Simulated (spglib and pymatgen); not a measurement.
Space group P4/mmm (No. 123); a = b = 3.960 Å, c = 6.895 Å, α = β = γ = 90.00°

| atom | site | symmetry | x | y | z |
|---|---|---|---|---|---|
| Ga | 1c | 4/mmm | 0.5000 | 0.5000 | 0.0000 |
| As | 1b | 4/mmm | 0.0000 | 0.0000 | 0.5000 |
| Pd | 4i | 2mm. | 0.0000 | 0.5000 | 0.2787 |
| Pd | 1a | 4/mmm | 0.0000 | 0.0000 | 0.0000 |

Question: Generate every atomic position in the conventional cell.

Answer: 7 atoms, in fractional coordinates:

| atom | x | y | z |
|---|---|---|---|
| Ga | 0.5000 | 0.5000 | 0.0000 |
| As | 0.0000 | 0.0000 | 0.5000 |
| Pd | 0.0000 | 0.5000 | 0.2787 |
| Pd | 0.0000 | 0.5000 | 0.7213 |
| Pd | 0.5000 | 0.0000 | 0.2787 |
| Pd | 0.5000 | 0.0000 | 0.7213 |
| Pd | 0.0000 | 0.0000 | 0.0000 |

Coordinates from mp-1025346 of the Materials Project (computed, not measured). By spglib and pymatgen, symprec 0.01 Å.
